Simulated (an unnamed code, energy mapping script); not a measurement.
**CrTe2 in the CdI2 structure: J from the energies of magnetic orders**

Wanted: the magnetic order of CrTe2 in the CdI2 structure, its couplings and an estimate of its ordering temperature, by HSE06.

Calculated with the unnamed code; HSE06; plane waves, collinear spin, no spin–orbit coupling.

**1. Starting point**

The structure is trigonal, space group P-3m1 (No. 164). Conventional cell: a = 3.864 Å, b = 3.864 Å, c = 5.874 Å, α = 90.00°, β = 90.00°, γ = 120.00°. Nearest to Cr lie 6 Te at 2.71 Å. Nearest to Te lie 3 Cr at 2.71 Å. CdI2 prototype, lattice guessed from radii. Farther neighbours and most contacts between anions are not listed.

Structure file:

```cif
data_structure
_symmetry_space_group_name_H-M 'P 1'
_symmetry_Int_Tables_number 1
_cell_length_a 3.8641
_cell_length_b 3.8641
_cell_length_c 5.8742
_cell_angle_alpha 90.000
_cell_angle_beta 90.000
_cell_angle_gamma 120.000
_cell_volume 75.96
loop_
_atom_site_label
_atom_site_type_symbol
_atom_site_fract_x
_atom_site_fract_y
_atom_site_fract_z
_atom_site_occupancy
Cr1 Cr 0.00000 0.00000 0.00000 1
Te2 Te 0.33333 0.66667 0.26309 1
Te3 Te 0.66667 0.33333 0.73691 1
```

This cell was built for the study (CdI2 prototype, lattice guessed from radii), not taken from an experiment; the compound need not form in this structure.

The cell was relaxed beforehand in the unnamed code under PBE with U = 2.8 eV on Cr d, ortho-atomic projectors, D3(BJ) dispersion, from parallel moments.

A hybrid functional removes part of the self-interaction of all shells with no element-specific parameter, at many times the cost.

**2. Order 1: parallel, cell A of 6 atoms**

The parallel order is the zero of energy for this cell and mesh.

Input file input.yaml:

```yaml
crystal:
  lattice:
    - [-3.864146512, -2.8373e-05, 0.0]
    - [0.0, 0.0, -5.874184646]
    - [4.9144e-05, -6.692898087, 0.0]
  atoms:
    - { symbol: Cr, position: [0.5, 0.0, 0.5], spin: 3.0 }
    - { symbol: Cr, position: [0.0, 0.0, 0.0], spin: 3.0 }
    - { symbol: Te, position: [0.500000001, 0.736911985, 0.166666666] }
    - { symbol: Te, position: [0.0, 0.736911985, 0.666666666] }
    - { symbol: Te, position: [0.0, 0.263088015, 0.333333334] }
    - { symbol: Te, position: [0.499999999, 0.263088015, 0.833333334] }
magnetization:
  spin_polarized: true
kpoints:
  mp_grid: { grid: [5, 3, 3] }
hamiltonian:
  xc: hse06
scf:
  occupations: { method: fermi_dirac, width: 0.05 }
output:
  eigenvalues: true
```

On the command line:

```console
> dft run input.yaml --threads 4 --pin off --max-ram 8192MiB --backend cpu --events-out ev --progress --plain --runs-dir out
```

Numbers of over 12 decimals in the logs are rounded to 6 here.

Log:

```text
Engine: dft, aarch64-unknown-linux-gnu
Pseudopotentials: kind: paw
Pseudopotential: Cr, paw, valence charge 14, recommended cutoff 420 eV (normal), Cr.paw
Pseudopotential: Te, paw, valence charge 16, recommended cutoff 420 eV (normal), Te.paw
Functional definition: HSE06
  parameter a = 0.25
  parameter omega = 0.11/bohr
  exchange = pbe_x - a*pbe_x_sr(omega) + a*exact_x_sr(omega)
  correlation = pbe_c
Crystal: 6 atoms, lattice volume = 151.920 Å³
Basis set: ecut = 420 eV, 2973 PW (Γ)
Bands: 59, of which v1, the nominal top of the filled ones, is band 46 counted from 1 (45 counted from 0)
Symmetry: 8 space group operations
Space group: P-3m1 (ITA 164), of the structure as read, at distance tolerance 5.3e-5 Å
Magnetic group: BNS 164.85 (UNI 1315), of the structure as read, at distance tolerance 5.3e-5 Å
k-points: 15 of 45
Non-local potential: Cr, projectors of the file, l = 0: 3, l = 1: 2, l = 2: 3, l = 3: 1
Non-local potential: Te, projectors of the file, l = 0: 2, l = 1: 2, l = 2: 2, l = 3: 2
PAW form: soft (Blöchl's): semilocal exchange-correlation on the pseudo side does not see the compensation charge
PAW frozen core: Cr, regenerated for the run's functional, and the local potential with it (the file was generated under x = pbe(κ = 0.804, μ = 0.219515), c = pbe(β = 0.066725))
PAW frozen core: Te, regenerated for the run's functional, and the local potential with it (the file was generated under x = pbe(κ = 0.804, μ = 0.219515), c = pbe(β = 0.066725))
PAW one-centre angular grid: Cr, 590 points (default); XC on 64 Gauss nodes
PAW one-centre angular grid: Te, 590 points (default); XC on 64 Gauss nodes
Initial density: superposition of atomic densities (chi_scale 0.1, normalization cell)
Starting moments: Σ|m| = 6 μB on 2 of 6 sites
Initial wavefunctions: pseudopotential atomic-orbital guess
Functional: x = pbe(κ = 0.804, μ = 0.219515), c = pbe(β = 0.066725), warm-up for x = pbe(κ = 0.804, μ = 0.219515) + 0.25 (exact − pbe) at short range (hse, ω = 0.207870 Å⁻¹), c = pbe(β = 0.066725); HSE06 as pw.x's `hse` composes it (authors' and Libxc's form: `xc: wpbeh`)
iter 1 solved again at ethr=3.05e-2 eV; its pass at ethr=1.00e-1 eV (dr2=2.81e1 eV) is discarded
SCF iter   1: F=—  HF=-34678.507089 eV  |F-HF|=—  |Δ(HF+E_count)|=         —  Δρ=1.02e-1 (↑1.02e-1 ↓2.66e-2)  dr2=2.82e1  dr2_m=2.77e0  M=4.082 μB ∫|m|=5.126 μB  β_m=0.30  ethr=3.05e-2  ⟨swp⟩=2.2  Hψ=8424  notcnv=0
preconditioner: auto → Kerker (q_TF=auto, 2.509 Å⁻¹)  [metal: Δε(μ)=0.007 eV  Ē_g=8.087 eV  σ=0.050 eV  W_gap=0.03  n_scr=42 (ndim 8)  ℏωp=18.1 eV  f_vac=0.002  D(μ)=9.83/eV (n_scr^D=96)]
spin=Collinear: Kerker preconditioning applied to the charge; magnetization (m = ρ↑ − ρ↓) channel mixes plain (no charge-response kernel on spin).
SCF iter   2: F=—  HF=-34676.376841 eV  |F-HF|=—  |Δ(HF+E_count)|=    2.13e0  Δρ=2.49e-2 (↑2.49e-2 ↓2.21e-2)  dr2=3.80e0  dr2_m=1.67e-1  M=5.285 μB ∫|m|=6.589 μB  β_m=1.00  ethr=3.05e-2  ⟨swp⟩=3.5  Hψ=3877  notcnv=0
SCF iter   3: F=—  HF=-34676.413643 eV  |F-HF|=—  |Δ(HF+E_count)|=   3.68e-2  Δρ=9.56e-3 (↑9.56e-3 ↓7.80e-3)  dr2=5.94e-1  dr2_m=1.32e-2  M=4.959 μB ∫|m|=6.743 μB  β_m=0.30  ethr=4.13e-3  ⟨swp⟩=3.8  Hψ=3972  notcnv=0  defer=5
SCF iter   4: F=—  HF=-34676.354652 eV  |F-HF|=—  |Δ(HF+E_count)|=   5.90e-2  Δρ=6.74e-3 (↑6.74e-3 ↓3.77e-3)  dr2=2.61e-1  dr2_m=1.01e-2  M=5.096 μB ∫|m|=6.870 μB  β_m=1.00  ethr=6.46e-4  ⟨swp⟩=5.0  Hψ=4507  notcnv=0  defer=15
SCF iter   5: F=—  HF=-34676.363077 eV  |F-HF|=—  |Δ(HF+E_count)|=   8.43e-3  Δρ=1.78e-3 (↑1.78e-3 ↓1.71e-3)  dr2=4.12e-2  dr2_m=6.61e-4  M=5.026 μB ∫|m|=6.919 μB  β_m=1.00  ethr=2.83e-4  ⟨swp⟩=2.9  Hψ=3595  notcnv=0  defer=8
SCF iter   6: F=—  HF=-34676.372409 eV  |F-HF|=—  |Δ(HF+E_count)|=   9.33e-3  Δρ=2.14e-3 (↑2.14e-3 ↓1.09e-3)  dr2=1.73e-2  dr2_m=7.53e-4  M=4.964 μB ∫|m|=6.914 μB  β_m=0.30  ethr=4.48e-5  ⟨swp⟩=4.6  Hψ=4253  notcnv=0  defer=17
Mixer restart at iter 6: flushing history
spin-set hold released at iteration 6 (site moments contracting): the magnetisation degrees of freedom join the quasi-Newton model from the next iteration; the mixer history was flushed
SCF iter   7: F=—  HF=-34676.379536 eV  |F-HF|=—  |Δ(HF+E_count)|=   7.13e-3  Δρ=5.93e-4 (↑5.93e-4 ↓5.18e-4)  dr2=2.05e-3  dr2_m=7.61e-5  M=4.994 μB ∫|m|=6.917 μB  β_m=0.49  ethr=1.88e-5  ⟨swp⟩=2.4  Hψ=3361  notcnv=0  defer=7
SCF iter   8: F=—  HF=-34676.387307 eV  |F-HF|=—  |Δ(HF+E_count)|=   7.77e-3  Δρ=2.19e-3 (↑2.19e-3 ↓6.09e-4)  dr2=1.38e-2  dr2_m=1.05e-3  M=4.967 μB ∫|m|=6.884 μB  β_m=0.47  ethr=2.23e-6  ⟨swp⟩=3.7  Hψ=4143  notcnv=0  defer=6
[...]
eigensolver tolerance schedule: the retry pair's looser diagonalisation over-reported the residual by 0.37 of it (diagonalisation noise at 0.38 of the residual, at the tolerance the schedule requests for it); recorded, not acted on — ethr = c·dr2/N_el stays at c = 1.0e-1
[...]
SCF 1 converged in 18 iterations: F = -34676.387994 eV  dr2 = 2.02e-10
  greatest PAW one-centre occupation: 1.000 electrons in one spin orbital (limit 2), on the Cr atom at site 1 (counted from 0), in its partial waves of l = 0
Initial density: handed on by an earlier stage of this run
Starting moments: Σ|m| = 6 μB on 2 of 6 sites; this step starts from the density that it was given
[...]
Frozen-core exchange: fock
[...]
preconditioner: auto → Kerker (q_TF=auto, 2.509 Å⁻¹)  [metal: Δε(μ)=0.083 eV  Ē_g=9.317 eV  σ=0.050 eV  W_gap=0.39  n_scr=42 (ndim 8)  ℏωp=18.1 eV  f_vac=0.010  D(μ)=1.83/eV (n_scr^D=8)]
spin=Collinear: Kerker preconditioning applied to the charge; magnetization (m = ρ↑ − ρ↓) channel mixes plain (no charge-response kernel on spin).
[...]
SCF iter   5: F=—  HF=-34692.794358 eV  |F-HF|=—  |Δ(HF+E_count)|=   1.30e-3  Δρ=3.27e-4 (↑3.27e-4 ↓2.12e-4)  dr2=2.30e-4  dr2_m=8.04e-5  M=5.398 μB ∫|m|=8.298 μB  β_m=0.96  ethr=2.33e-6  ⟨swp⟩=3.7  Hψ=3704  notcnv=0  defer=2
SCF iter   6: F=—  HF=-34692.794951 eV  |F-HF|=—  |Δ(HF+E_count)|=   5.93e-4  Δρ=3.84e-4 (↑3.84e-4 ↓7.50e-5)  dr2=5.20e-4  dr2_m=3.59e-5  M=5.392 μB ∫|m|=8.344 μB  β_m=0.98  ethr=1.28e-7  ⟨swp⟩=4.1  Hψ=5319  notcnv=0
SCF iter   7: F=-34692.794877 eV  HF=-34692.794919 eV  |F-HF|=4.22e-5  |Δ(HF+E_count)|=   3.19e-5  Δρ=1.34e-4 (↑1.34e-4 ↓2.09e-5)  dr2=4.99e-5  dr2_m=7.67e-6  M=5.388 μB ∫|m|=8.351 μB  ethr=1.28e-7  ⟨swp⟩=3.6  Hψ=3688  notcnv=0  defer=1
SCF 2 stopped early in 7 iterations: F = -34692.794877 eV  dr2 = 4.99e-5
hybrid outer 1: dexx = +2.655e-1 eV, tail = 1.10e-3 eV
Exchange kernel: α = 0.2500, screened, ω = 0.2079 Å⁻¹, Wigner–Seitz truncation, v(0) = 1043.8101 eV·Å³, q-mesh 5×3×3, nearest image of the exchange supercell L = 17.62 Å, pair-density grid 18×27×32, without the augmentation charges, whose exchange is taken in its separable form by FFT convolution over the k-point mesh (sized by the pseudopotential files, 27×40×45 at the most), smooth part of the exact exchange by density-matrix convolution
Frozen-core exchange: fock
SCF iter   1: F=—  HF=-34692.793961 eV  |F-HF|=—  |Δ(HF+E_count)|=         —  Δρ=7.55e-5 (↑7.55e-5 ↓5.13e-5)  dr2=7.98e-6  dr2_m=3.42e-6  M=5.386 μB ∫|m|=8.352 μB  β_m=0.30  ethr=5.99e-6  ⟨swp⟩=4.8  Hψ=4115  notcnv=0
preconditioner: auto → Kerker (q_TF=auto, 2.509 Å⁻¹)  [metal: Δε(μ)=0.104 eV  Ē_g=9.485 eV  σ=0.050 eV  W_gap=0.46  n_scr=42 (ndim 8)  ℏωp=18.1 eV  f_vac=0.010  D(μ)=1.65/eV (n_scr^D=4)]
spin=Collinear: Kerker preconditioning applied to the charge; magnetization (m = ρ↑ − ρ↓) channel mixes plain (no charge-response kernel on spin).
SCF iter   2: F=—  HF=-34692.793977 eV  |F-HF|=—  |Δ(HF+E_count)|=   1.60e-5  Δρ=7.06e-5 (↑7.06e-5 ↓4.25e-5)  dr2=6.80e-6  dr2_m=2.57e-6  M=5.385 μB ∫|m|=8.351 μB  β_m=0.61  ethr=7.23e-9  ⟨swp⟩=4.3  Hψ=5487  notcnv=0
SCF iter   3: F=—  HF=-34692.793980 eV  |F-HF|=—  |Δ(HF+E_count)|=   2.90e-6  Δρ=3.47e-5 (↑3.47e-5 ↓2.61e-5)  dr2=6.46e-6  dr2_m=3.55e-7  M=5.385 μB ∫|m|=8.351 μB  β_m=0.56  ethr=7.23e-9  ⟨swp⟩=4.0  Hψ=3913  notcnv=0  defer=1
SCF iter   4: F=—  HF=-34692.793979 eV  |F-HF|=—  |Δ(HF+E_count)|=   6.84e-7  Δρ=1.63e-5 (↑1.61e-5 ↓1.63e-5)  dr2=2.34e-6  dr2_m=1.04e-7  M=5.385 μB ∫|m|=8.351 μB  β_m=0.78  ethr=6.61e-9  ⟨swp⟩=2.4  Hψ=3186  notcnv=0  defer=12
iter 5 solved again at ethr=1.54e-10 eV; its pass at ethr=2.53e-9 eV (dr2=1.42e-7 eV) is discarded
SCF iter   5: F=—  HF=-34692.793979 eV  |F-HF|=—  |Δ(HF+E_count)|=   1.20e-7  Δρ=9.90e-6 (↑9.90e-6 ↓2.40e-6)  dr2=1.71e-7  dr2_m=3.92e-8  M=5.385 μB ∫|m|=8.350 μB  β_m=0.89  ethr=1.54e-10  ⟨swp⟩=4.6  Hψ=7487  notcnv=0  defer=9
SCF iter   6: F=-34692.793979 eV  HF=-34692.793979 eV  |F-HF|=8.86e-9  |Δ(HF+E_count)|=   4.51e-8  Δρ=2.96e-6 (↑2.96e-6 ↓1.24e-6)  dr2=2.33e-8  dr2_m=4.05e-9  M=5.385 μB ∫|m|=8.350 μB  ethr=1.51e-10  ⟨swp⟩=4.6  Hψ=3970  notcnv=0  defer=14
SCF 3 converged in 6 iterations: F = -34692.793979 eV  dr2 = 2.33e-8
hybrid outer 2: dexx = +1.319e-5 eV, tail = 5.55e-7 eV, Δε = 1.80e-2 eV (about 7.17e-4 eV left of the loop's levels)
this state was not tested for a lower state beside it, because the functional holds exact exchange (a hybrid, or Hartree-Fock), whose exchange loop this test does not read (fock_operator); the stability check (scf.self_checks: high) cannot read this state: a pseudopotential is PAW: the check reads norm-conserving sets alone
hybrid SCF converged: 2 outer / 13 inner (+18 warm-up), last move |dexx| = 1.32e-5 eV, tail = 5.55e-7 eV
Magnetization: 5.3851 μB (48.6926 up, 43.3074 down)
Absolute magnetization: 8.3592 μB (∫|ρ↑−ρ↓|, with the PAW one-centre terms)
Spin contamination: 0.9685 ħ² per cell (⟨S²⟩ above its minimum at these occupations)
Per-site moments (μB) at R_I (Å): [(3.191794, 1.119507), (3.191794, 1.119507), (-0.225187, 1.119507), (-0.225187, 1.119507), (-0.225187, 1.119507), (-0.225187, 1.119507)]
Free energy (F): -34692.793979 eV
Frozen-core exchange: fock
Harris-Foulkes:  -34692.793979 eV  (|F-HF|=8.86e-9)
Internal energy: -34692.780161 eV  (E = F + TS)
E sigma→0 (E₀):  -34692.787070 eV
Entropy (-TS):   -0.013819 eV (-2.303 meV/atom)
Fermi energy:    10.179457 eV
--- Per-component energies (eV) ---
  E_band       = -1635.524385
  E_kinetic    = 1406.856604
  E_local      = -8287.868315  (includes V_loc(G=0)·N_el)
  E_nonlocal   = -1079.349491
  E_hartree    = 4658.896194
  E_xc         = -622.340467
  E_vxc        = -615.580794  (∫ρ·V_xc dr)
  E_exx        = -293.346688  (= α·E_x^exact, valence–valence)
  E_paw        = -20925.512183  (= ΣΔE_a)
  E_vpaw       = -1790.684054  (= ΣTr[D̂ρ^β])
  E_aug_tail   = -0.000019  (compensation charges beyond the density's cutoff)
  E_ewald      = -9549.010503
  E_core_change = -1.105293  (= ΣΔE_core)
  E_smearing   = -0.013819  (= −TS)
  E_closure    = -0.000000  (closes the sum)
  Σ components = -34692.793979   (vs F -34692.793979, Δ=0.00e0)
--- Band table (eV; the first three rows and the last of 30) ---
  k-point 0 ↑: bands = [... 42 lower, 8.0338, 8.0383, 8.1338, 8.5748, 8.8071, 11.6400, 11.6530, 12.0311, ... 9 higher]
  k-point 1 ↑: bands = [... 42 lower, 7.8639, 7.8977, 8.3306, 9.4462, 9.6524, 9.6736, 10.7421, 11.2795, ... 9 higher]
  k-point 2 ↑: bands = [... 42 lower, 8.0447, 8.0589, 8.2416, 9.1923, 9.6744, 10.5502, 11.2139, 11.2278, ... 9 higher]
  k-point 14 ↓: bands = [... 42 lower, 9.3587, 10.0618, 12.8359, 13.2061, 14.0961, 14.1993, 14.2163, 14.4864, ... 9 higher]
```

Wall time 1.8 min (4 threads of Arm Neoverse V1, shared host); peak memory 3 GiB.

Reading the cycles: dr2 is the Hartree energy of the density residual (eV), the measure of convergence; HF is the Harris–Foulkes estimate of the energy, which meets the free energy F at convergence.

Spin moment in the sphere by atom:

| atom | spin moment in the sphere (μB) |
| --- | --- |
| Cr1 | 3.19 |
| Cr2 | 3.19 |
| Te3 | -0.23 |
| Te4 | -0.23 |
| Te5 | -0.23 |
| Te6 | -0.23 |

The run ends ferromagnetic.

**3. Compensated +− start in cell A (6 atoms)**

This order reverses 4 of the 6 neighbours at 3.86 Å and 0 of the 2 neighbours at 5.87 Å, counted for an average magnetic atom.

input.yaml, as its differences from that of step 2:

```diff
@@ -7,3 +7,3 @@
     - { symbol: Cr, position: [0.5, 0.0, 0.5], spin: 3.0 }
-    - { symbol: Cr, position: [0.0, 0.0, 0.0], spin: 3.0 }
+    - { symbol: Cr, position: [0.0, 0.0, 0.0], spin: -3.0 }
     - { symbol: Te, position: [0.500000001, 0.736911985, 0.166666666] }
```

Log:

```text
[...]
Crystal: 6 atoms, lattice volume = 151.920 Å³
Basis set: ecut = 420 eV, 2973 PW (Γ)
Bands: 59, of which v1, the nominal top of the filled ones, is band 46 counted from 1 (45 counted from 0)
Symmetry: 4 space group operations
[...]
k-points: 15 of 45
[...]
Starting moments: Σ|m| = 6 μB on 2 of 6 sites
Starting magnetic order: antiferromagnet; a translation exchanges its spin sublattices: spin-degenerate at every k-point
[...]
the translation (0.5, 0, 0.5) carries every atom to within crystal.symmetry.tolerance of an atom of its element with the starting moment reversed, but both spin channels are solved: under a hybrid functional one channel is solved only on norm-conserving pseudopotentials (hamiltonian.pseudopotentials.kind)
[...]
SCF iter  20: F=-34676.241369 eV  HF=-34676.241369 eV  |F-HF|=2.18e-11  |Δ(HF+E_count)|=  4.37e-11  Δρ=8.16e-8 (↑5.86e-8 ↓8.16e-8)  dr2=4.47e-11  dr2_m=1.24e-12  M=-0.000 μB ∫|m|=6.292 μB  ethr=1.76e-12  ⟨swp⟩=3.3  Hψ=3408  notcnv=0  defer=2
SCF 1 converged in 20 iterations: F = -34676.241369 eV  dr2 = 4.47e-11
[...]
Frozen-core exchange: fock
[...]
SCF 2 stopped early in 8 iterations: F = -34692.589451 eV  dr2 = 4.23e-5
hybrid outer 1: dexx = +3.027e-1 eV, tail = 1.17e-3 eV
[...]
Frozen-core exchange: fock
[...]
SCF 3 converged in 6 iterations: F = -34692.588339 eV  dr2 = 8.07e-8
[...]
Frozen-core exchange: fock
[...]
SCF 4 converged in 3 iterations: F = -34692.588338 eV  dr2 = 3.87e-8
[...]
Magnetization: -0.0005 μB (45.9998 up, 46.0002 down)
Absolute magnetization: 7.6691 μB (∫|ρ↑−ρ↓|, with the PAW one-centre terms)
[...]
Per-site moments (μB) at R_I (Å): [(3.168063, 1.119507), (-3.168075, 1.119507), (0.058293, 1.119507), (-0.058424, 1.119507), (-0.058424, 1.119507), (0.058293, 1.119507)]
Free energy (F): -34692.588338 eV
Frozen-core exchange: fock
[...]
Internal energy: -34692.554031 eV  (E = F + TS)
E sigma→0 (E₀):  -34692.571184 eV
Entropy (-TS):   -0.034307 eV (-5.718 meV/atom)
Fermi energy:    10.226728 eV
[...]
--- Band table (eV; the first three rows and the last of 30) ---
  k-point 0 ↑: bands = [... 42 lower, 8.6789, 9.2941, 11.3986, 11.4252, 12.3233, 12.4349, 12.6750, 12.9668, ... 9 higher]
  k-point 1 ↑: bands = [... 42 lower, 9.1410, 9.5520, 9.7961, 10.5282, 11.2950, 12.8959, 13.0318, 13.3201, ... 9 higher]
  k-point 2 ↑: bands = [... 42 lower, 9.3141, 9.6442, 10.1639, 10.9693, 10.9749, 12.5924, 12.9290, 13.2231, ... 9 higher]
  k-point 14 ↓: bands = [... 42 lower, 8.2850, 8.8340, 9.3287, 9.7011, 10.2503, 12.1591, 12.6129, 13.5918, ... 9 higher]
```

The job ended after 2.1 min (4 threads; peak memory 2.9 GiB; 8 min of CPU time).

Spin moment in the sphere by atom:

| atom | spin moment in the sphere (μB) |
| --- | --- |
| Cr1 | 3.17 |
| Cr2 | -3.17 |
| Te3 | 0.06 |
| Te4 | -0.06 |
| Te5 | -0.06 |
| Te6 | 0.06 |

The run ends antiferromagnetic, 107.94 meV a magnetic atom above the parallel order of its cell (energies taken at zero occupation width, not the printed F).

[end of part 1 of 2]

[Logs and program files are shortened in this print: banners, set-up blocks, solver, clock and traceback lines can be left out without a mark of their own.]

[Logs are printed without paths, hosts, clocks, repeated set-up lines and the standing remarks that a program may print on its own settings, such as how far it seeks lower states.]

[Hosts, paths, dates, database ids (printed as entryN), source tags and the programs' standing remarks are cut or masked in the printed files.]

[Where a cell is said to come from a database of computed structures, the database is the Materials Project.]
